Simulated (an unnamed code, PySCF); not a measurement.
Species: tetrabromogermane, GeBr$_{4}$, net charge 0, singlet state. 
Structure (B3LYP-D3(BJ)/def2-TZVP (unnamed code) minimum search):
```
Ge
Br 1 2.3011
Br 1 2.3011 2 109.47
Br 1 2.3011 2 109.47 3 120.00
Br 1 2.3011 2 109.47 3 -120.00
```
Charge 0, spin multiplicity 1.

Total electronic energies in hartree. Cores are frozen in the correlated levels unless marked. Spin-orbit coupling is left out. The frozen core is the preceding noble-gas configuration, with the filled d and f shells of earlier blocks. Non-relativistic. CBS(X,Y): correlation extrapolated as X^-3; Hartree-Fock from the larger set.

```
level                                program   energy (Eh)
----------------------------  --------------  ------------
HF/6-31G                             unnamed  -12363.36524
HF/6-31G*                            unnamed  -12363.68381
HF/aug-cc-pVTZ                       unnamed  -12365.44706
revPBE-D3(BJ)/def2-TZVPD     unnamed + dftd3  -12372.78106
revPBE/def2-TZVPD                    unnamed  -12372.76048
r2SCAN-D4/def2-TZVPD         unnamed + dftd4  -12373.74996
B97M-V/def2-TZVPD                    unnamed  -12371.57209
B3LYP/def2-TZVPD                     unnamed  -12373.95941
TPSSh-D4/def2-TZVPD            PySCF + dftd4  -12373.44248
TPSSh/def2-TZVPD                       PySCF  -12373.42887
HSE06-D3(BJ)/def2-TZVPD      unnamed + dftd3  -12372.39140
CAM-B3LYP-D4/def2-TZVPD      unnamed + dftd4  -12374.43767
MP2/STO-3G                           unnamed  -12230.69113
MP2/cc-pVQZ                          unnamed  -12366.28273
RI-MP2/cc-pVQZ                       unnamed  -12366.28240
SCS-MP2/aug-cc-pVTZ                  unnamed  -12366.19001
CCSD/STO-3G                          unnamed  -12230.70367
CCSD/6-31G*                          unnamed  -12364.26566
CCSD/aug-cc-pVDZ                     unnamed  -12365.68495
CCSD/cc-pVDZ                         unnamed  -12365.63578
CCSD/cc-pVTZ                         unnamed  -12366.23762
CCSD(T)/STO-3G                       unnamed  -12230.70529
CCSD(T)/CBS(cc-pVTZ,cc-pVQZ)         unnamed   -12366.4350
```

Totals of different functionals don't rank their quality; only differences between species are comparable.
